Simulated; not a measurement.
This concerns the formation energy of the neutral V_N in TiN (rock salt, Fm-3m). Reaction: 32 TiN (rock salt) → cell A + 1/2 N2 (gas).

Cell A: a supercell of 64 sites of TiN (rock salt, Fm-3m) with one empty N site amid 6 Ti; partly filled levels (a metallic host or states in the gap) with PBE; an odd number of electrons; spin state with PBE: no moments, k-point mesh 3×3×3.
```
CELL_PARAMETERS angstrom
      8.49401     0.00000     0.00000
      0.00000     8.49401     0.00000
      0.00000     0.00000     8.49401
ATOMIC_POSITIONS crystal
  Ti 0.98597 0.00000 0.00000
  Ti 0.25000 0.26403 0.00000
  N  0.00122 0.24878 0.00000
  Ti 0.99782 0.50000 0.00000
  Ti 0.25000 0.73597 0.00000
  N  0.25000 0.50000 0.00000
  N  0.00122 0.75122 0.00000
  Ti 0.51403 0.00000 0.00000
  Ti 0.75000 0.25218 0.00000
  N  0.75000 0.00000 0.00000
  N  0.49878 0.24878 0.00000
  Ti 0.50218 0.50000 0.00000
  Ti 0.75000 0.74782 0.00000
  N  0.75000 0.50000 0.00000
  N  0.49878 0.75122 0.00000
  Ti 0.25000 0.00000 0.26403
  Ti 0.99993 0.25007 0.25007
  N  0.00122 0.00000 0.24878
  N  0.25000 0.24878 0.24878
  Ti 0.25000 0.50000 0.25218
  Ti 0.99993 0.74993 0.25007
  N  0.99938 0.50000 0.25062
  N  0.25000 0.75122 0.24878
  Ti 0.75000 0.00000 0.25218
  Ti 0.50007 0.25007 0.25007
  N  0.49878 0.00000 0.24878
  N  0.75000 0.25062 0.25062
  Ti 0.75000 0.50000 0.24969
  Ti 0.50007 0.74993 0.25007
  N  0.50062 0.50000 0.25062
  N  0.75000 0.74938 0.25062
  Ti 0.99782 0.00000 0.50000
  Ti 0.25000 0.25218 0.50000
  N  0.25000 0.00000 0.50000
  N  0.99938 0.25062 0.50000
  Ti 0.00031 0.50000 0.50000
  Ti 0.25000 0.74782 0.50000
  N  0.25000 0.50000 0.50000
  N  0.99938 0.74938 0.50000
  Ti 0.50218 0.00000 0.50000
  Ti 0.75000 0.24969 0.50000
  N  0.75000 0.00000 0.50000
  N  0.50062 0.25062 0.50000
  Ti 0.49969 0.50000 0.50000
  Ti 0.75000 0.75031 0.50000
  N  0.75000 0.50000 0.50000
  N  0.50062 0.74938 0.50000
  Ti 0.25000 0.00000 0.73597
  Ti 0.99993 0.25007 0.74993
  N  0.00122 0.00000 0.75122
  N  0.25000 0.24878 0.75122
  Ti 0.25000 0.50000 0.74782
  Ti 0.99993 0.74993 0.74993
  N  0.99938 0.50000 0.74938
  N  0.25000 0.75122 0.75122
  Ti 0.75000 0.00000 0.74782
  Ti 0.50007 0.25007 0.74993
  N  0.49878 0.00000 0.75122
  N  0.75000 0.25062 0.74938
  Ti 0.75000 0.50000 0.75031
  Ti 0.50007 0.74993 0.74993
  N  0.50062 0.50000 0.74938
  N  0.75000 0.74938 0.74938
```

Reference: TiN (rock salt, Fm-3m), 64 atoms in the cell, a perfect crystal on lattice vectors that match the other cells'; metallic (partly filled levels) with PBE; spin state with PBE: run without spin, k-point mesh 3×3×3 on the run's own vectors.

Reference: an isolated N2 molecule (singlet) in a box of 11 × 11 × 13 Å.

Computed with an electronic-structure code (plane waves, PAW), the program's default PAW set, cutoff 420 eV, 500 eV for r2SCAN. The structures are at rest with PBE, within the held lattices; other levels are single points on them. Neutral cells; Fermi-Dirac smearing of at most 0.05 eV in the solids, energies taken to zero width. The lattices are those relaxed with PBE, so at other levels the solids can be strained, which adds to the spread. Larger cells are relaxed from a start prepared with the learned potential CHGNet, on a coarser mesh till forces fall under 0.03 eV/Å, which some starts already meet. A dispersion term (D3(BJ), or D4 for r2SCAN) was computed beside these levels and is taken off wherever the name lacks it. No zero-point or thermal terms. No structure search was made; lower ones may exist. No correction for cell size. Mesh and cell size may move defect energies by 0.1 eV or more. The value holds for the reservoirs listed; other chemical potentials shift it. Cell A has symmetry Pm-3m and got no random move, so less symmetric positions, which may lie lower, weren't tried.

What is the computed value (PBE)?

2.26 eV, for 32 TiN (rock salt) → cell A + 1/2 N2 (gas).

How does the value move with the functional?


```csv
Functional,value (eV),less PBE
r2SCAN,2.88,0.62
```

The levels span 0.62 eV, from PBE (2.26) to r2SCAN (2.88).

The program is a code for electronic structure.
